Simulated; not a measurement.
Potential energy curve for BH, singlet.

Levels: UKS-B3LYP = unrestricted B3LYP/cc-pVTZ run with an electronic-structure code; MRCISD+Q = FIC MRCISD+Q on CASSCF(4,5)/cc-pVTZ, frozen core; RCCSD(T) = CCSD(T) on RHF/cc-pVTZ, frozen core; UCCSD = CCSD on UHF/cc-pVTZ, frozen core run with an electronic-structure code.

Energies are in mEh, each relative to the lowest point of its own curve near equilibrium.

```json
[
 {"R / Å": "0.98", "UKS-B3LYP": "34.8", "MRCISD+Q": "36.1", "RCCSD(T)": "36.3", "UCCSD": "36.2"},
 {"R / Å": "1.06", "UKS-B3LYP": "13.8", "MRCISD+Q": "14.5", "RCCSD(T)": "14.6", "UCCSD": "14.5"},
 {"R / Å": "1.12", "UKS-B3LYP": "5.2", "MRCISD+Q": "5.6", "RCCSD(T)": "5.6", "UCCSD": "5.6"},
 {"R / Å": "1.17", "UKS-B3LYP": "1.4", "MRCISD+Q": "1.6", "RCCSD(T)": "1.6", "UCCSD": "1.6"},
 {"R / Å": "1.22", "UKS-B3LYP": "0.0", "MRCISD+Q": "0.1", "RCCSD(T)": "0.1", "UCCSD": "0.1"},
 {"R / Å": "1.24", "UKS-B3LYP": "0.0", "MRCISD+Q": "0.0", "RCCSD(T)": "0.0", "UCCSD": "0.0"},
 {"R / Å": "1.26", "UKS-B3LYP": "0.2", "MRCISD+Q": "0.2", "RCCSD(T)": "0.2", "UCCSD": "0.2"},
 {"R / Å": "1.32", "UKS-B3LYP": "2.3", "MRCISD+Q": "2.2", "RCCSD(T)": "2.1", "UCCSD": "2.2"},
 {"R / Å": "1.38", "UKS-B3LYP": "5.9", "MRCISD+Q": "5.7", "RCCSD(T)": "5.7", "UCCSD": "5.8"},
 {"R / Å": "1.44", "UKS-B3LYP": "10.5", "MRCISD+Q": "10.4", "RCCSD(T)": "10.3", "UCCSD": "10.5"},
 {"R / Å": "1.54", "UKS-B3LYP": "20.0", "MRCISD+Q": "19.8", "RCCSD(T)": "19.6", "UCCSD": "19.9"},
 {"R / Å": "1.64", "UKS-B3LYP": "30.5", "MRCISD+Q": "30.2", "RCCSD(T)": "30.0", "UCCSD": "30.4"},
 {"R / Å": "1.87", "UKS-B3LYP": "55.7", "MRCISD+Q": "54.4", "RCCSD(T)": "54.3", "UCCSD": "55.3"},
 {"R / Å": "2.05", "UKS-B3LYP": "74.4", "MRCISD+Q": "71.7", "RCCSD(T)": "71.7", "UCCSD": "74.2"},
 {"R / Å": "2.21", "UKS-B3LYP": "89.8", "MRCISD+Q": "85.2", "RCCSD(T)": "85.2", "UCCSD": "89.2"},
 {"R / Å": "2.49", "UKS-B3LYP": "108.9", "MRCISD+Q": "103.8", "RCCSD(T)": "103.8", "UCCSD": "109.7"},
 {"R / Å": "2.78", "UKS-B3LYP": "119.7", "MRCISD+Q": "116.7", "RCCSD(T)": "—", "UCCSD": "122.4"},
 {"R / Å": "3.05", "UKS-B3LYP": "125.5", "MRCISD+Q": "123.8", "RCCSD(T)": "—", "UCCSD": "127.8"},
 {"R / Å": "3.35", "UKS-B3LYP": "129.2", "MRCISD+Q": "128.0", "RCCSD(T)": "—", "UCCSD": "130.2"},
 {"R / Å": "3.79", "UKS-B3LYP": "131.9", "MRCISD+Q": "—", "RCCSD(T)": "—", "UCCSD": "131.3"},
 {"R / Å": "4.35", "UKS-B3LYP": "133.0", "MRCISD+Q": "—", "RCCSD(T)": "—", "UCCSD": "131.6"},
 {"R / Å": "4.97", "UKS-B3LYP": "133.4", "MRCISD+Q": "—", "RCCSD(T)": "—", "UCCSD": "131.7"}
]
```

At the longest distance, 4.97 Å, UKS-B3LYP lies highest above its minimum (133.4 mEh) and UCCSD lowest (131.7 mEh).

Dashes: no converged value, or the column stops at the first point that the program doubted or that broke a chosen test of continuity, which isn't proof of a fault.

The unrestricted determinant behind UKS-B3LYP is spin-contaminated at 0.98 to 1.26, 2.49 to 4.97 Å (<S²> up to 1.0, against 0.00 for a pure singlet). The T1 diagnostic of CCSD on the restricted reference of RCCSD(T) exceeds 0.045 at 2.49 to 4.97 Å. The unrestricted determinant behind UCCSD is spin-contaminated at 0.98 to 4.97 Å (<S²> up to 1.0, against 0.00 for a pure singlet).
